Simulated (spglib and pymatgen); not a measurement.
Li₂MnBr₄: a form to analyse

```yaml
crystal:
  lattice:
    - [3.88551, -5.50351, 0.00000]
    - [3.88551, 5.50351, 0.00000]
    - [0.00000, 0.00000, 3.86420]
  atoms:
    - { symbol: Li, position: [0.50000, 0.00000, 0.50000] }
    - { symbol: Li, position: [0.00000, 0.50000, 0.50000] }
    - { symbol: Mn, position: [0.00000, 0.00000, 0.00000] }
    - { symbol: Br, position: [0.75905, 0.75905, 0.50000] }
    - { symbol: Br, position: [0.24095, 0.24095, 0.50000] }
    - { symbol: Br, position: [0.75642, 0.24358, 0.00000] }
    - { symbol: Br, position: [0.24358, 0.75642, 0.00000] }
```

Task: Give the reciprocal lattice vectors (with 2π) and the volume of the Brillouin zone.

Result: rows in 1/Å:
```
 0.8085  -0.5708   0.0000
 0.8085   0.5708   0.0000
 0.0000   0.0000   1.6260
```

Zone volume 1.501 Å⁻³.

Task: Reduce the Γ-centred 4×4×6 Monkhorst–Pack mesh by symmetry and time reversal: how many points are left?

Result: 28 of 96.

Coordinates from mp-28250 of the Materials Project (computed, not measured). Worked out with spglib and pymatgen to 0.01 Å.
